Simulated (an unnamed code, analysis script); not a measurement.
# BaCo2As2: energy against the total moment

Wanted: E(M), the field that holds each moment, and the spin susceptibility of BaCo2As2.

Main program and level: unnamed code; PBE, PAW set soft_2.

Most raw output is cut from this account.

## (1) The structure

The structure is tetragonal, space group I4/mmm (No. 139). Conventional cell: a = 4.002 Å, b = 4.002 Å, c = 12.391 Å, α = 90.00°, β = 90.00°, γ = 90.00°. Nearest to Ba lie 8 As at 3.43 Å and 8 Co at 3.69 Å. Co has 4 As at 2.31 Å and 4 Co at 2.83 Å and 4 Ba at 3.69 Å nearest. Nearest to As lie 4 Co at 2.31 Å and 4 Ba at 3.43 Å. Farther neighbours are not listed.

The cell comes from the Materials Project, a database of computed structures, and the real compound, where it exists, may take another one.

The cell of this run holds 5 atoms, 2 of them with a starting moment; values «a cell» refer to the cell of the run in question.

## (2) Starting state

First a free collinear run, to see which state the typed moments lead to.

input.yaml reads:

```yaml
crystal:
  lattice:
    - [-2.0009678431, 2.0009678431, 6.1956056272]
    - [2.0009678431, -2.0009678431, 6.1956056272]
    - [2.0009678431, 2.0009678431, -6.1956056272]
  atoms:
    - { symbol: Ba, position: [0.0, 0.0, 0.0] }
    - { symbol: Co, position: [0.75, 0.25, 0.5], spin: 2.0 }
    - { symbol: Co, position: [0.25, 0.75, 0.5], spin: 2.0 }
    - { symbol: As, position: [0.65708188, 0.65708188, 0.0] }
    - { symbol: As, position: [0.34291812, 0.34291812, 0.0] }
magnetization:
  spin_polarized: true
kpoints:
  mp_grid: { grid: [12, 12, 12] }
hamiltonian:
  xc: pbe
scf:
  occupations: { method: fermi_dirac, width: 0.05 }
  max_iter: 120
  convergence: { dr2_threshold: 1.0e-08 }
output:
  write_density: true
  write_potential: true
  elf: true
  volumetric_format: npy
```

Run with:

```sh
> dft run input.yaml --threads 1 --pin off --max-ram 2560MiB --backend cpu --events-out ev --progress --plain --runs-dir out
```

The job ended after 3.6 min (1 thread of Arm Neoverse V1, shared host; peak memory 1.1 GiB).

Spin moment in the atom's sphere by atom:

| atom | spin moment in the atom's sphere (μB) |
| --- | --- |
| Ba1 | 0.013 |
| Co2 | 0.539 |
| Co3 | 0.539 |
| As4 | 0.000 |
| As5 | 0.000 |

Tables count atoms from 1; parts of the log count from 0.

The run ends ferromagnetic, with a net moment of 1.11 μB a cell. Only this order was typed.

Spin density in the ac plane of the conventional cell at fractional y = 0.000, with atoms of Ba and Co and As within 0.2 Å of it.

Values in e/Å³, 24 rows by 14 columns, each cell a mean:
```
0.0 0.0 0.0 0.0 0.0 0.0 0.0 0.0 0.0 0.0 0.0 0.0 0.0 0.0
0.0 0.0 0.0 0.0 0.0 0.0 0.0 0.0 0.0 0.0 0.0 0.0 0.0 0.0
0.0 0.0 0.0 0.0 0.0 0.0 0.0 0.0 0.0 0.0 0.0 0.0 0.0 0.0
0.0 0.0 0.0 0.0 0.0 0.0 0.0 0.0 0.0 0.0 0.0 0.0 0.0 0.0
0.0 0.0 0.0 0.0 0.0 0.0 0.1 0.1 0.0 0.0 0.0 0.0 0.0 0.0
0.0 0.0 0.0 0.0 0.0 0.1 0.8 1.2 0.5 0.0 0.0 0.0 0.0 0.0
0.0 0.0 0.0 0.0 0.0 0.1 0.5 0.7 0.3 0.0 0.0 0.0 0.0 0.0
0.0 0.0 0.0 0.0 0.0 0.0 0.0 0.0 0.0 0.0 0.0 0.0 0.0 0.0
0.0 0.0 0.0 0.0 0.0 0.0 0.0 0.0 0.0 0.0 0.0 0.0 0.0 0.0
0.0 0.0 0.0 0.0 0.0 0.0 0.0 0.0 0.0 0.0 0.0 0.0 0.0 0.0
0.0 0.0 0.0 0.0 0.0 0.0 0.0 0.0 0.0 0.0 0.0 0.0 0.0 0.0
0.0 0.0 0.0 0.0 0.0 0.0 0.0 0.0 0.0 0.0 0.0 0.0 0.0 0.0
0.0 0.0 0.0 0.0 0.0 0.0 0.0 0.0 0.0 0.0 0.0 0.0 0.0 0.0
0.0 0.0 0.0 0.0 0.0 0.0 0.0 0.0 0.0 0.0 0.0 0.0 0.0 0.0
0.0 0.0 0.0 0.0 0.0 0.0 0.0 0.0 0.0 0.0 0.0 0.0 0.0 0.0
0.0 0.0 0.0 0.0 0.0 0.0 0.0 0.0 0.0 0.0 0.0 0.0 0.0 0.0
0.0 0.0 0.0 0.0 0.0 0.0 0.1 0.1 0.0 0.0 0.0 0.0 0.0 0.0
0.0 0.0 0.0 0.0 0.0 0.1 0.8 1.3 0.5 0.0 0.0 0.0 0.0 0.0
0.0 0.0 0.0 0.0 0.0 0.1 0.5 0.7 0.3 0.0 0.0 0.0 0.0 0.0
0.0 0.0 0.0 0.0 0.0 0.0 0.0 0.0 0.0 0.0 0.0 0.0 0.0 0.0
0.0 0.0 0.0 0.0 0.0 0.0 0.0 0.0 0.0 0.0 0.0 0.0 0.0 0.0
0.0 0.0 0.0 0.0 0.0 0.0 0.0 0.0 0.0 0.0 0.0 0.0 0.0 0.0
0.0 0.0 0.0 0.0 0.0 0.0 0.0 0.0 0.0 0.0 0.0 0.0 0.0 0.0
0.0 0.0 0.0 0.0 0.0 0.0 0.0 0.0 0.0 0.0 0.0 0.0 0.0 0.0
```
Columns run along a (4.0 Å), rows up along c (12.4 Å), edges of the conventional cell, whose origin can differ from the input's. Atoms in or near the plane, at fractional coordinates: Ba at (0.00, 0.00), Co at (0.50, 0.75), Co at (0.50, 0.25), As at (0.00, 0.66), As at (0.00, 0.34).

Valence density in the ac plane of the conventional cell at fractional y = 0.000, with atoms of Ba and Co and As within 0.2 Å of it. It is the smooth field of the valence electrons, not physical close to the nuclei.

Ten steps, logarithmic in the rise over the least value, from '_' (0 e/Å³) to '@' (34 e/Å³), each cell a mean:
```
::----::..__________..----::
::::::..______________..::::
____________________________
______________..____________
________..::==++--::________
______..--**@@@@%%==::..____
--::::..::++%%%%##==::..::--
%%##==::..::::--::....::++##
%%##==::..________....::++%%
==--::..______________..::--
..________________________..
____________________________
____________________________
......__________________....
**==::..____________....--++
@@##==::..............--**%%
##++--::::--==++==::..::==**
::......--**@@@@%%==::......
______..::++%%%%##==..______
__________..::--::..________
____________________________
....____________________....
----::..____________..::::--
..::--::..__________..----::
```
Columns run along a (4.0 Å), rows up along c (12.4 Å), edges of the conventional cell, whose origin can differ from the input's. Atoms in or near the plane, at fractional coordinates: Ba at (0.00, 0.00), Co at (0.50, 0.75), Co at (0.50, 0.25), As at (0.00, 0.66), As at (0.00, 0.34).

ELF in the ac plane of the conventional cell at fractional y = 0.000, with atoms of Ba and Co and As within 0.2 Å of it. It is the smooth field of the valence electrons, not physical close to the nuclei.

Ten even steps from '_' (0.02) to '@' (0.88), each cell a mean:
```
::++@@@@**..______--##@@##--
@@@@%%++::________..--**%%@@
==--::..__..::::....__..::--
______....::::::::::....____
..........::------..........
====--::::++@@@@##--..::--==
++++++==::==##%%**--::++++++
::--++**==::::::::--++**++::
::--**##**==::::--++**##++--
**######++--::..::==**######
####**++::..______..--**####
----::..____________..::::--
====--::..__________..--====
%%%%##**==::____..::++####%%
++**####**==::::--++######++
::--++##++--::::::==****==::
--==**++--::------::==**++--
++++++--::++@@@@##--::==++++
----::....==##%%**--..::----
............::::::..........
______....::::::::::..______
**++==..__........__..::==**
%%%%@@##--________..++%%@@%%
__--%%@@**::______--%%@@**..
```
Columns run along a (4.0 Å), rows up along c (12.4 Å), edges of the conventional cell, whose origin can differ from the input's. Atoms in or near the plane, at fractional coordinates: Ba at (0.00, 0.00), Co at (0.50, 0.75), Co at (0.50, 0.25), As at (0.00, 0.66), As at (0.00, 0.34).

## (3) Mesh refined

Levels at the Fermi energy are partly filled, so moments and energy differences can hang on the k-mesh, and the state is solved again on a denser one.

input.yaml, the sections that differ from step 2:

```yaml
crystal:
  lattice:
    - [-2.0009678431, 2.0009678431, 6.1956056272]
    - [2.0009678431, -2.0009678431, 6.1956056272]
    - [2.0009678431, 2.0009678431, -6.1956056272]
  atoms:
    - { symbol: Ba, position: [0.0, 0.0, 0.0] }
    - { symbol: Co, position: [0.75, 0.25, 0.5], spin: 0.54 }
    - { symbol: Co, position: [0.25, 0.75, 0.5], spin: 0.54 }
    - { symbol: As, position: [0.65708188, 0.65708188, 0.0] }
    - { symbol: As, position: [0.34291812, 0.34291812, 0.0] }
kpoints:
  mp_grid: { grid: [14, 14, 14] }
basis:
  ecutwfc: 420.0
checkpoint:
  read: start
  write: ck
  compress: false
  write_wavefunctions: false
  write_every: 100000
# magnetization, hamiltonian, scf: as in step 2
# output: removed
```

Run with:

```sh
> dft run input.yaml --threads 2 --pin off --max-ram 5120MiB --backend cpu --events-out ev --progress --plain --runs-dir out
```

Run time: 80 s. Hardware: 2 threads; peak memory 1.4 GiB.

Spin moment in the atom's sphere by atom:

```csv
atom,spin moment in the atom's sphere (μB)
Ba1,0.012
Co2,0.539
Co3,0.539
As4,0.000
As5,0.000
```

The run ends ferromagnetic, with a net moment of 1.10 μB a cell, against 1.11 μB on the first mesh.

## (4) The non-magnetic reference

The state without spin is the zero of E(M).

input.yaml, the sections that differ from step 3:

```yaml
crystal:
  lattice:
    - [-2.0009678431, 2.0009678431, 6.1956056272]
    - [2.0009678431, -2.0009678431, 6.1956056272]
    - [2.0009678431, 2.0009678431, -6.1956056272]
  atoms:
    - { symbol: Ba, position: [0.0, 0.0, 0.0] }
    - { symbol: Co, position: [0.75, 0.25, 0.5] }
    - { symbol: Co, position: [0.25, 0.75, 0.5] }
    - { symbol: As, position: [0.65708188, 0.65708188, 0.0] }
    - { symbol: As, position: [0.34291812, 0.34291812, 0.0] }
kpoints:
  mp_grid: { grid: [13, 13, 13] }
# hamiltonian, scf, basis: as in step 3
# magnetization: removed
# checkpoint: removed
```

Run with:

```sh
> dft run input.yaml --threads 1 --pin off --max-ram 2560MiB --backend cpu --events-out ev --progress --plain --runs-dir out
```

Elapsed: 53 s, on 1 thread; peak memory 0.75 GiB.

## (5) Without spin, levels printed

Edit input.yaml of step 4 so:

```diff
@@ -21 +21,3 @@
   ecutwfc: 420.0
+output:
+  eigenvalues: true
```

Wall time 60 s (1 thread); peak memory 0.79 GiB.

## (6) Total moment fixed at 0.333 μB

Two Fermi levels, one a spin, hold the total moment exactly, which reaches states that a free run would leave.

input.yaml, the sections that differ from step 5:

```yaml
crystal:
  lattice:
    - [-2.0009678431, 2.0009678431, 6.1956056272]
    - [2.0009678431, -2.0009678431, 6.1956056272]
    - [2.0009678431, 2.0009678431, -6.1956056272]
  atoms:
    - { symbol: Ba, position: [0.0, 0.0, 0.0] }
    - { symbol: Co, position: [0.75, 0.25, 0.5], spin: 0.1665 }
    - { symbol: Co, position: [0.25, 0.75, 0.5], spin: 0.1665 }
    - { symbol: As, position: [0.65708188, 0.65708188, 0.0] }
    - { symbol: As, position: [0.34291812, 0.34291812, 0.0] }
magnetization:
  spin_polarized: true
  initial_magnetization: 0.333
  spin_locking: { lock_magnetization: hard }
# kpoints, hamiltonian, scf, basis: as in step 5
# output: removed
```

It took 3.5 min on 1 thread; peak memory 1.2 GiB.

The energy is -15.5 meV from the state without spin, and the largest site carries 0.233 μB.

## (7) Total moment fixed at 0.667 μB

input.yaml, the sections that differ from step 6:

```yaml
crystal:
  lattice:
    - [-2.0009678431, 2.0009678431, 6.1956056272]
    - [2.0009678431, -2.0009678431, 6.1956056272]
    - [2.0009678431, 2.0009678431, -6.1956056272]
  atoms:
    - { symbol: Ba, position: [0.0, 0.0, 0.0] }
    - { symbol: Co, position: [0.75, 0.25, 0.5], spin: 0.3335 }
    - { symbol: Co, position: [0.25, 0.75, 0.5], spin: 0.3335 }
    - { symbol: As, position: [0.65708188, 0.65708188, 0.0] }
    - { symbol: As, position: [0.34291812, 0.34291812, 0.0] }
magnetization:
  spin_polarized: true
  initial_magnetization: 0.667
  spin_locking: { lock_magnetization: hard }
# kpoints, hamiltonian, scf, basis: as in step 6
```

Wall time 3.2 min (1 thread); peak memory 1.2 GiB.

The energy is -42.4 meV from the state without spin, and the largest site carries 0.387 μB.

## (8) Total moment fixed at 1.667 μB

input.yaml, the sections that differ from step 7:

```yaml
crystal:
  lattice:
    - [-2.0009678431, 2.0009678431, 6.1956056272]
    - [2.0009678431, -2.0009678431, 6.1956056272]
    - [2.0009678431, 2.0009678431, -6.1956056272]
  atoms:
    - { symbol: Ba, position: [0.0, 0.0, 0.0] }
    - { symbol: Co, position: [0.75, 0.25, 0.5], spin: 0.8335 }
    - { symbol: Co, position: [0.25, 0.75, 0.5], spin: 0.8335 }
    - { symbol: As, position: [0.65708188, 0.65708188, 0.0] }
    - { symbol: As, position: [0.34291812, 0.34291812, 0.0] }
magnetization:
  spin_polarized: true
  initial_magnetization: 1.667
  spin_locking: { lock_magnetization: hard }
# kpoints, hamiltonian, scf, basis: as in step 7
```

It took 3 min on 1 thread; peak memory 1.2 GiB.

The energy is -18.6 meV from the state without spin, and the largest site carries 0.726 μB.

## (9) Total moment fixed at 3 μB

input.yaml, the sections that differ from step 8:

```yaml
crystal:
  lattice:
    - [-2.0009678431, 2.0009678431, 6.1956056272]
    - [2.0009678431, -2.0009678431, 6.1956056272]
    - [2.0009678431, 2.0009678431, -6.1956056272]
  atoms:
    - { symbol: Ba, position: [0.0, 0.0, 0.0] }
    - { symbol: Co, position: [0.75, 0.25, 0.5], spin: 1.5 }
    - { symbol: Co, position: [0.25, 0.75, 0.5], spin: 1.5 }
    - { symbol: As, position: [0.65708188, 0.65708188, 0.0] }
    - { symbol: As, position: [0.34291812, 0.34291812, 0.0] }
magnetization:
  spin_polarized: true
  initial_magnetization: 3.0
  spin_locking: { lock_magnetization: hard }
# kpoints, hamiltonian, scf, basis: as in step 8
```

The job ended after 3.3 min (1 thread; peak memory 1.3 GiB).

The energy is 353 meV from the state without spin, and the largest site carries 1.19 μB.

5 more runs differ from these in the same keys alone and are tabled below.

## (10) No field, tight threshold

A field gives a second route to the same curve. A thousand tesla shift each spin by 58 meV, and the threshold is tightened so that small induced moments are resolved.

input.yaml reads:

```yaml
crystal:
  lattice:
    - [-2.0009678431, 2.0009678431, 6.1956056272]
    - [2.0009678431, -2.0009678431, 6.1956056272]
    - [2.0009678431, 2.0009678431, -6.1956056272]
  atoms:
    - { symbol: Ba, position: [0.0, 0.0, 0.0] }
    - { symbol: Co, position: [0.75, 0.25, 0.5], spin: 0.54 }
    - { symbol: Co, position: [0.25, 0.75, 0.5], spin: 0.54 }
    - { symbol: As, position: [0.65708188, 0.65708188, 0.0] }
    - { symbol: As, position: [0.34291812, 0.34291812, 0.0] }
magnetization:
  spin_polarized: true
kpoints:
  mp_grid: { grid: [13, 13, 13] }
hamiltonian:
  xc: pbe
scf:
  occupations: { method: fermi_dirac, width: 0.05 }
  max_iter: 120
  convergence: { dr2_threshold: 1.0e-10 }
basis:
  ecutwfc: 420.0
```

Wall time 3.6 min (1 thread); peak memory 1.2 GiB.

The net moment is 1.10 μB a cell.

## (11) Field of 1500 T

Edit input.yaml of step 10 so:

```diff
@@ -13,2 +13,3 @@
   spin_polarized: true
+  magnetic_field: 1500.0
 kpoints:
```

Wall time 3.3 min (1 thread); peak memory 1.2 GiB.

The net moment is 1.44 μB a cell.

The other 2 runs of this kind were made alike; their results stand in the table below.

## (12) The curves

Table of energy less the state without spin by total moment:

| total moment (μB/cell) | energy less the state without spin (meV/cell) |
| --- | --- |
| 0.00 | 0 |
| 0.33 | -15.5 |
| 0.67 | -42.4 |
| 1.00 | -59.2 |
| 1.33 | -53.3 |
| 1.67 | -18.6 |
| 2.00 | 44.0 |
| 2.33 | 129 |
| 2.67 | 232 |
| 3.00 | 353 |

The field that holds a moment is half the difference of the two Fermi levels over μB.

Field that holds the moment against total moment:

| total moment (μB/cell) | field that holds the moment (T) |
| --- | --- |
| 0.33 | -1335 |
| 0.67 | -1264 |
| 1.00 | -378 |
| 1.33 | 1036 |
| 1.67 | 2565 |
| 2.00 | 3867 |
| 2.33 | 4891 |
| 2.67 | 5817 |
| 3.00 | 6699 |

Site moments:

| total (μB) | Ba no. 1 (μB) | Co no. 2 (μB) | Co no. 3 (μB) | As no. 4 (μB) | As no. 5 (μB) |
| --- | --- | --- | --- | --- | --- |
| 0.333 | -0.0217 | 0.2326 | 0.2326 | -0.0064 | -0.0064 |
| 0.667 | -0.0147 | 0.3874 | 0.3874 | -0.0059 | -0.0059 |
| 1 | 0.0061 | 0.5037 | 0.5037 | -0.002 | -0.002 |
| 1.333 | 0.0266 | 0.6124 | 0.6124 | 0.0042 | 0.0042 |
| 1.667 | 0.0426 | 0.7261 | 0.7261 | 0.0114 | 0.0114 |
| 2 | 0.0564 | 0.8435 | 0.8435 | 0.0183 | 0.0183 |
| 2.333 | 0.0699 | 0.9598 | 0.9598 | 0.0259 | 0.0259 |
| 2.667 | 0.0835 | 1.075 | 1.075 | 0.0344 | 0.0344 |
| 3 | 0.0969 | 1.188 | 1.188 | 0.0442 | 0.0442 |

The total moment by field:

```
field (T)  total moment (μB/cell)
        0                    1.10
      300                    1.17
      600                    1.24
     1500                    1.44
```

Three Landau terms miss the curve as a whole or at its small-moment end, and no Stoner analysis is made here.

## (13) What came out

```
state of the free run             : ferromagnetic
net moment of the free run        : 1.10 μB
lowest of the fixed moments tried : M = 1 μB, -59.2 meV
dM/dB between 0 and 300 T         : 0.235 μB a cell per 1000 T
```

**Reading.** At this level the system is magnetic: the free run keeps 0.539 μB on the largest site. No other order was typed. Semilocal functionals tend to overstate moments this weak, since they lack spin fluctuations. Among the fixed moments, E(M) falls 59.2 meV below the state without spin and is lowest near 1 μB on this grid. The field acts on spins alone. The 13 fixed-moment and field runs took 42 min of wall time, added up. Energies are free energies at a smearing of 0.05 eV, and with partly filled levels differences shift, at times strongly, as the smearing goes to zero.

[Logs and program files are shortened in this print: banners, set-up blocks, solver, clock and traceback lines can be left out without a mark of their own.]

[Logs are printed without paths, hosts, clocks, repeated set-up lines and the standing remarks that a program may print on its own settings, such as how far it seeks lower states.]

[Hosts, paths, dates, database ids (printed as entryN), source tags and the programs' standing remarks are cut or masked in the printed files.]
